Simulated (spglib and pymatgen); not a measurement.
## GaS: a form to analyse

Space group R-3m, hexagonal axes (No. 166); a = 3.604 Å, b = 3.604 Å, c = 23.968 Å, α = 90.00°, β = 90.00°, γ = 120.00°

| atom | site | symmetry | x | y | z |
|---|---|---|---|---|---|
| Ga | 6c | 3m | 0.0000 | 0.0000 | 0.0508 |
| S | 6c | 3m | 0.0000 | 0.0000 | 0.2381 |

Problem. Which reflections appear in the electron diffraction pattern down [111]?

Solution. one of each Friedel pair, out to 0.97 1/Å (kinematic intensities, thin crystal, no double diffraction; above 0.5 % of the strongest):

| hkl | g (1/Å) | d (Å) | I (%) |
|---|---|---|---|
| 0 1 -1 | 0.323 | 3.095 | 100 |
| 3 -2 -1 | 0.849 | 1.178 | 17 |
| 3 -1 -2 | 0.852 | 1.174 | 0.6 |
| 3 -3 0 | 0.961 | 1.040 | 33 |
| 3 0 -3 | 0.969 | 1.032 | 2.5 |
| 0 3 -3 | 0.969 | 1.032 | 2.5 |

Coordinates from mp-9889 of the Materials Project (computed, not measured). Worked out with spglib and pymatgen to 0.01 Å.
